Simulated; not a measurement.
Planning a run of the program on GaAs (F-43m). The input:

```yaml
crystal:
  lattice:
    - [0.0, 2.82685, 2.82685]
    - [2.82685, 0.0, 2.82685]
    - [2.82685, 2.82685, 0.0]
  atoms:
    - { symbol: Ga, position: [0.0, 0.0, 0.0] }
    - { symbol: As, position: [0.25, 0.25, 0.25] }
kpoints:
  mp_grid: { grid: [12, 12, 12] }
hamiltonian:
  xc: pbe
scf:
  occupations: { method: fixed }
gw:
  n_empty_bands: 30
  ecut_chi: 110
  qp_bands: [v1, c1]
  qp_kpoints: []
  bse:
    transition_bands: [v3, c2]
    qp_source: scissors
    spin: singlet
    broadening: 0.05
    e_max: 4
    de: 0.05
    n_excitons: 8
    scissors: 0.638
```

```sh
dft run input.yaml --threads 2 --pin off --max-ram 92160MiB --backend cuda --events-out ev --progress --plain --runs-dir out --devices 1 --max-vram 13GiB  # rebuilt from the run's record
```

How long will it take on 1 × NVIDIA H100 80GB HBM3 (shared by 6 runs) with 2 threads of AMD EPYC 7R13 (Zen 3), shared host, and how much memory?

It took 2.7 min; on shared hardware allow 81 s to 5.4 min. Peak host memory was 2.3 GiB. The sizes that set the cost: 893 plane waves a state, 72 irreducible k points, 44 bands summed, 113 plane waves in the screening, 10482 rows in the electron-hole matrix and 6 SCF cycles.

The kernel grows as the square of the matrix size, and full diagonalisation as its cube.

[Paths, hosts, dates, memory and timing lines, banners, echoed tables and standing remarks are left out of the program output.]

[Logs are printed without paths, hosts, clocks, repeated set-up lines and the standing remarks that a program may print on its own settings, such as how far it seeks lower states.]

[Runs of the session that timed out or met a known fault of the program may be left out.]

[Cells called generated may have been cut or substituted from an entry of the Crystallography Open Database or the Materials Project.]

[Hosts, paths, dates, database ids (printed as entryN), source tags and the programs' standing remarks are cut or masked in the printed files.]
